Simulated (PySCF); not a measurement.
Gas-phase reaction: SiF₄ + SiH₃ → 2 SiF₂ + 3 H

Method: PySCF energies plus ideal-gas RRHO corrections (1 bar). 'Table' is the NASA 1993 thermochemical table (part measured, part estimated). After a fit of one offset per element over all species, the range-separated, M06-2X, PBE0/def2-QZVP and CCSD(T)/def2-TZVPP enthalpies, where run, lie to one side of the table for SiH₃ (-20 kJ/mol), SiF₂ (-43 kJ/mol): a fault of the table's entry, another state or a shared error of the levels is possible; this was not checked at source. † marks an energy on the PBE0/def2-TZVP geometry and frequencies; other levels use their own. MP2 and CCSD(T) freeze the core. 6-31G* has spherical d functions here. Open shells (unrestricted): SiH₃ (multiplicity 2), H (multiplicity 2); the rest are closed-shell singlets. B3LYP is the form with VWN-RPA correlation. For this reaction the table lies outside the span of B3LYP, CCSD(T), M06-2X, MP2, PBE0, r2SCAN, ωB97M-V, ωB97X-V in their largest bases here; which side is off was not settled. MP2 isn't extrapolated to the basis-set limit. CCSD(T) isn't extrapolated to the basis-set limit. The table's entry may be an old estimate for SiH₃, SiF₂ (not checked at source).

| level | ΔH°(298 K), kJ |
|---|---|
| table | 883.9 |
| B3LYP/6-31G* | 795.4 |
| BLYP/def2-TZVP† | [?] |
| CCSD(T)/def2-TZVPP† | 808.8 |
| HF/6-31G* | 710.1 |
| HF/def2-TZVP† | 727.5 |
| MP2/def2-SVP† | [?] |
| MP2/def2-TZVPP† | 792.4 |
| PBE/def2-SVP | [?] |
| PBE0/def2-TZVP | 796.2 |
| r2SCAN/def2-TZVP† | [?] |

Problem. Complete the blanks.

Solution. 
- BLYP/def2-TZVP†, ΔH°(298 K), kJ: 744.0
- MP2/def2-SVP†, ΔH°(298 K), kJ: 763.2
- PBE/def2-SVP, ΔH°(298 K), kJ: 751.6
- r2SCAN/def2-TZVP†, ΔH°(298 K), kJ: 837.3
